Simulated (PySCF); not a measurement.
Gas-phase reaction: 3 HBNH + 3 O + 3 H2O ⇌ B3O3H3 + 3 NH2OH

Method: PySCF energies (xtb for GFN2) plus ideal-gas RRHO corrections (1 bar). † marks an energy on the PBE0/def2-TZVP geometry and frequencies; other levels use their own. MP2 freezes the core. 6-31G* has spherical d functions here. Open shells (unrestricted): O (multiplicity 3, electronic degeneracy 9); the rest are closed-shell singlets. GFN2 has no spin-polarisation term. Spin-orbit splitting is ignored; it lowers the true energy and changes the entropy of O. HBNH: computed as isolated molecules; such fragments, hydroxides, amides, oligomers or adducts are transient or little studied in the gas. MP2 isn't extrapolated to the basis-set limit; its ΔH°(298 K) is -1437.2 kJ in def2-SVP and -1471.8 kJ in def2-TZVPP. The harmonic model lacks anharmonicity and excited electronic states, which grow with temperature; levels with a mode under 35 cm⁻¹ are left out. Internal rotation in NH2OH is treated as a harmonic vibration of one conformer, which makes the entropy rough.

ΔH° and ΔS° at 298 K: GFN2-xTB -2583 kJ, -685 J/K; HF/6-31G* -918 kJ, -689 J/K; MP2/def2-SVP† -1437 kJ, -692 J/K.

### Question
With the heat capacities included, give log10 K (1 bar) at 600, 1000, 1200, 1600, 2500 K from GFN2-xTB, HF/6-31G*, MP2/def2-SVP†.

### Answer
```csv
T (K),GFN2-xTB,HF/6-31G*,MP2/def2-SVP†
600,188.4,43.2,88.2
1000,97.9,10.4,37.5
1200,75.3,2.3,24.8
1600,47.1,-7.9,9.0
2500,16.9,-18.8,-7.8
```
